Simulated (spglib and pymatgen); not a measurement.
```
CELL_PARAMETERS angstrom
      0.00000     5.20373     5.20373
      5.20373     0.00000     5.20373
      5.20373     5.20373     0.00000
ATOMIC_POSITIONS crystal
  La 0.75000 0.75000 0.75000
  La 0.25000 0.25000 0.25000
  Be 0.00000 0.00000 0.00000
  Be 0.50000 0.50000 0.50000
  Be 0.28743 0.06297 0.71257
  Be 0.71257 0.93703 0.28743
  Be 0.56297 0.78743 0.21257
  Be 0.43703 0.21257 0.78743
  Be 0.06297 0.28743 0.93703
  Be 0.93703 0.71257 0.06297
  Be 0.78743 0.56297 0.43703
  Be 0.21257 0.43703 0.56297
  Be 0.71257 0.28743 0.06297
  Be 0.28743 0.71257 0.93703
  Be 0.21257 0.56297 0.78743
  Be 0.78743 0.43703 0.21257
  Be 0.93703 0.06297 0.28743
  Be 0.06297 0.93703 0.71257
  Be 0.43703 0.78743 0.56297
  Be 0.56297 0.21257 0.43703
  Be 0.06297 0.71257 0.28743
  Be 0.93703 0.28743 0.71257
  Be 0.78743 0.21257 0.56297
  Be 0.21257 0.78743 0.43703
  Be 0.28743 0.93703 0.06297
  Be 0.71257 0.06297 0.93703
  Be 0.56297 0.43703 0.78743
  Be 0.43703 0.56297 0.21257
```

Q: Write the same structure as an XYZ file.

A: 
```xyz
28
Lattice="0.0000 5.2037 5.2037 5.2037 0.0000 5.2037 5.2037 5.2037 0.0000" Properties=species:S:1:pos:R:3 pbc="T T T"
La     7.8056     7.8056     7.8056
La     2.6019     2.6019     2.6019
Be     0.0000     0.0000     0.0000
Be     5.2037     5.2037     5.2037
Be     4.0357     5.2037     1.8234
Be     6.3718     5.2037     8.5841
Be     5.2037     4.0357     7.0271
Be     5.2037     6.3718     3.3803
Be     6.3718     5.2037     1.8234
Be     4.0357     5.2037     8.5841
Be     5.2037     6.3718     7.0271
Be     5.2037     4.0357     3.3803
Be     1.8234     4.0357     5.2037
Be     8.5841     6.3718     5.2037
Be     7.0271     5.2037     4.0357
Be     3.3803     5.2037     6.3718
Be     1.8234     6.3718     5.2037
Be     8.5841     4.0357     5.2037
Be     7.0271     5.2037     6.3718
Be     3.3803     5.2037     4.0357
Be     5.2037     1.8234     4.0357
Be     5.2037     8.5841     6.3718
Be     4.0357     7.0271     5.2037
Be     6.3718     3.3803     5.2037
Be     5.2037     1.8234     6.3718
Be     5.2037     8.5841     4.0357
Be     6.3718     7.0271     5.2037
Be     4.0357     3.3803     5.2037
```

Structure: Materials Project mp-1193251, relaxed with DFT. (spglib and pymatgen; tolerance 0.01 Å.)
